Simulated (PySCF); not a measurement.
Br3Si, SMILES Br[Si](Br)Br, multiplicity 2.

Geometry optimised at B3LYP-D3(BJ)/def2-SVP. The isomer is the one that the SMILES or the coordinates give; other isomers of the formula were not compared.

All values below come from PySCF with TDA-CAM-B3LYP/def2-SVPD.

Vertical excitations; the highest root listed may be one member of a degenerate set. 

```csv
state,energy (eV),λ (nm),f,main pairs
root 1,3.42,363,0.000,β HOMO→LUMO 98 %
root 2,3.73,333,0.002,β HOMO−1→LUMO (degenerate set)
root 3,3.73,333,0.002,β HOMO−2→LUMO (degenerate set)
root 4,4.18,296,0.016,β HOMO−3→LUMO (degenerate set)
root 5,4.18,296,0.016,β HOMO−4→LUMO (degenerate set)
root 6,4.29,289,0.003,"α HOMO→LUMO 89 %, β HOMO−5→LUMO 8 %"
root 7,4.87,255,0.027,"α HOMO→LUMO 8 %, β HOMO−5→LUMO 86 %"
root 8,5.09,244,0.070,α HOMO→LUMO+1 (degenerate set)
root 9,5.09,244,0.070,α HOMO→LUMO+2 (degenerate set)
root 10,5.87,211,0.019,β HOMO−7→LUMO 88 %
```
Unrestricted roots are not spin-pure.
